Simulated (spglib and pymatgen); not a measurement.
NdGaO₃: one structure

An unreduced description of a crystal follows.

```
CELL_PARAMETERS angstrom
      0.00000     0.00000     5.47124
      5.61587    -7.80168     5.47124
      5.61587     0.00000     5.47124
ATOMIC_POSITIONS crystal
  Ga 0.66290 0.88240 0.82867
  Ga 0.66290 0.38240 0.82867
  Ga 0.66290 0.38240 0.32867
  Ga 0.66290 0.88240 0.32867
  Nd 0.22780 0.13240 0.52687
  Nd 0.20160 0.13240 0.02687
  Nd 0.12420 0.63240 0.63047
  Nd 0.09800 0.63240 0.13047
  O  0.74762 0.33564 0.08249
  O  0.57818 0.83564 0.16837
  O  0.16174 0.83564 0.66837
  O  0.55271 0.13240 0.10144
  O  0.57818 0.42916 0.57485
  O  0.16406 0.33564 0.58249
  O  0.16174 0.42916 0.07485
  O  0.59825 0.63240 0.05590
  O  0.16406 0.92916 0.98897
  O  0.72755 0.13240 0.60144
  O  0.74762 0.92916 0.48897
  O  0.77309 0.63240 0.55590
```

Q: What is the symmetry of this crystal? Give space group, standard cell and sites.

A: Orthorhombic, point group mmm, Pearson symbol oP20; the primitive cell holds 20 atoms. Sites, in one of the equivalent choices of origin:

Space group Pnma (No. 62); a = 5.6159 Å, b = 7.8017 Å, c = 5.4712 Å, α = β = γ = 90.00°

| atom | site | symmetry | x | y | z |
|---|---|---|---|---|---|
| Nd | 4c | .m. | 0.0518 | 0.2500 | 0.4869 |
| Ga | 4a | -1 | 0.0000 | 0.0000 | 0.0000 |
| O | 8d | 1 | 0.2929 | 0.0468 | 0.2082 |
| O | 4c | .m. | 0.0228 | 0.7500 | 0.0874 |

Coordinates from mp-3196 of the Materials Project (computed, not measured). (spglib and pymatgen; tolerance 0.01 Å.)
